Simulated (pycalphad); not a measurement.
Source of the numbers: pycalphad with the COST 507 light-alloy database (1999); pressure 1 atm. The database dates from 1999; later assessments differ in places, in temperatures and in the compounds included. Kinetics are ignored, which matters at the lower temperatures.

Molar enthalpy of Nb-2.198Ti (wt.%) in equilibrium (SER reference):

| T (K) | H (kJ/mol) | phases |
|---|---|---|
| 3000 | 118.20 | LIQUID |
| 2850 | 111.91 | LIQUID |
| 2800 | 109.81 | LIQUID |
| 2750 | 107.71 | LIQUID |
| 2700 | 93.59 | LIQUID + BCC_A2 |
| 2650 | 74.47 | BCC_A2 |
| 2600 | 72.46 | BCC_A2 |
| 2550 | 70.49 | BCC_A2 |
| 2400 | 64.70 | BCC_A2 |
| 2250 | 59.14 | BCC_A2 |
| 2100 | 53.78 | BCC_A2 |
| 1950 | 48.62 | BCC_A2 |
| 1800 | 43.64 | BCC_A2 |
| 1650 | 38.82 | BCC_A2 |
| 1500 | 34.17 | BCC_A2 |
| 1350 | 29.65 | BCC_A2 |
| 1200 | 25.26 | BCC_A2 |
| 1050 | 20.97 | BCC_A2 |
| 900 | 16.79 | BCC_A2 |
| 750 | 12.69 | BCC_A2 |
| 600 | 8.39 | BCC_A2 + HCP_A3 |

Cooling from 2750 K to 2650 K, across the freezing range, releases 33.2 kJ/mol, or 365 J/g. The slope is 42 J/(mol K) in the liquid and 40 J/(mol K) just below the solidus, where it includes any heat of precipitation. Liquidus 2709 K, solidus 2677 K. Changes were sought between steps of 50 K, so a narrower field can be missed.

BCC_A2 is bcc; HCP_A3 is hcp.
